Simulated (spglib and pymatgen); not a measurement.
Space group Imma (No. 74); a = 4.7735 Å, b = 7.4448 Å, c = 8.2126 Å, α = 90.00°, β = 90.00°, γ = 90.00°

| atom | site | symmetry | x | y | z |
|---|---|---|---|---|---|
| Eu | 4e | mm2 | 0.0000 | 0.2500 | 0.4555 |
| Ag | 8h | m.. | 0.0000 | 0.5525 | 0.1631 |

**Question.** Do the factor-group analysis of the Γ-point phonons.

**Answer.** Point group mmm, 6 atoms in the primitive cell, 18 modes. Γ = 3Ag + B1g + 2B2g + 3B3g + Au + 3B1u + 3B2u + 2B3u. Acoustic: B1u + B2u + B3u. IR active: 2B1u + 2B2u + B3u. Raman active: 3Ag + B1g + 2B2g + 3B3g. Silent: Au. (Labels as in phonopy's character tables, standard setting.)

Coordinates from mp-1436 of the Materials Project (computed, not measured). Worked out with spglib and pymatgen to 0.01 Å.
